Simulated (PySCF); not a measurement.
Cartesian coordinates (Å):
```xyz
4

Br     2.1052    -0.1769    -0.1843
Si     0.0005     0.0000     0.5471
Br    -0.8996     1.9117    -0.1814
Br    -1.2060    -1.7348    -0.1814
```
Charge 0, spin multiplicity 2.

Question: What dipole moment, total energy and highest occupied spin orbital does PySCF with M06-2X/def2-TZVP // B3LYP-D3(BJ)/def2-TZVP give?

Answer: 
```json
{
  "dipole_moment": "0.68 D",
  "total_energy": "-218022.23 eV",
  "highest_occupied_spin_orbital": "-7.90 eV"
}
```
